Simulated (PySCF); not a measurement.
PySCF input (CCSD(T)/cc-pVDZ):

```python
from pyscf import gto, scf, mp, cc as ccmod

mol = gto.M(
    atom='''
    B    -0.00000000   -0.00000000   -0.81583074
    N     0.00000000    0.00000000    0.38359459
    H     0.00000000    0.00000000    1.39399155
    ''',
    basis='cc-pvdz',
    charge=1,
    spin=0,
    verbose=4,
)

mf = scf.RHF(mol)
mf.conv_tol = 1e-10
mf.max_cycle = 100
mf.kernel()
mp2 = mp.MP2(mf, frozen=2).run()
cc = ccmod.CCSD(mf, frozen=2)
cc.max_cycle = 100
cc.kernel()
et = cc.ccsd_t()
print(f'E(CCSD(T)) = {cc.e_tot + et:.9f}')
```

End of the output:

```
Extra cycle  E= -79.2245888914688  delta_E= -1.92e-12  |g|= 7.09e-07  |ddm|= 2.31e-06
converged SCF energy = -79.2245888914688

******** <class 'pyscf.mp.mp2.RMP2'> ********
nocc = 4, nmo = 31
frozen orbitals 2
E(RMP2) = -79.4512026019344  E_corr = -0.226613710465577
E(SCS-RMP2) = -79.4475498917905  E_corr = -0.222961000321634
E_corr(same-spin) = -0.0565101371966057
E_corr(oppo-spin) = -0.170103573268971

******** <class 'pyscf.cc.ccsd.CCSD'> ********
CC2 = 0
CCSD nocc = 4, nmo = 31
frozen orbitals 2
max_cycle = 100
direct = 0
conv_tol = 1e-07
conv_tol_normt = 1e-05
diis_space = 6
diis_start_cycle = 0
diis_start_energy_diff = 1e+09
Init t2, MP2 energy = -79.4512026157961  E_corr(MP2) -0.226613724327267
Init E_corr(CCSD) = -0.226613724327441
cycle = 1  E_corr(CCSD) = -0.224458919326542  dE = 0.002154805  norm(t1,t2) = 0.0496331
cycle = 2  E_corr(CCSD) = -0.232431845412647  dE = -0.00797292609  norm(t1,t2) = 0.0207812
cycle = 3  E_corr(CCSD) = -0.233130788292663  dE = -0.00069894288  norm(t1,t2) = 0.01022
cycle = 4  E_corr(CCSD) = -0.234840434032311  dE = -0.00170964574  norm(t1,t2) = 0.00517833
cycle = 5  E_corr(CCSD) = -0.234996829943434  dE = -0.000156395911  norm(t1,t2) = 0.00122558
cycle = 6  E_corr(CCSD) = -0.234952561122389  dE = 4.4268821e-05  norm(t1,t2) = 0.000499274
cycle = 7  E_corr(CCSD) = -0.234938833689652  dE = 1.37274327e-05  norm(t1,t2) = 0.000168825
cycle = 8  E_corr(CCSD) = -0.234953751990884  dE = -1.49183012e-05  norm(t1,t2) = 7.67292e-05
cycle = 9  E_corr(CCSD) = -0.234947992769022  dE = 5.75922186e-06  norm(t1,t2) = 2.9548e-05
cycle = 10  E_corr(CCSD) = -0.234948316428561  dE = -3.23659539e-07  norm(t1,t2) = 1.09386e-05
cycle = 11  E_corr(CCSD) = -0.234948007923485  dE = 3.08505076e-07  norm(t1,t2) = 2.66695e-06
cycle = 12  E_corr(CCSD) = -0.234947932187818  dE = 7.57356671e-08  norm(t1,t2) = 8.58503e-07
CCSD converged
E(CCSD) = -79.45953682365665  E_corr = -0.2349479321878178
CCSD(T) correction = -0.00938887611211037
E(CCSD(T)) = -79.468925700
```
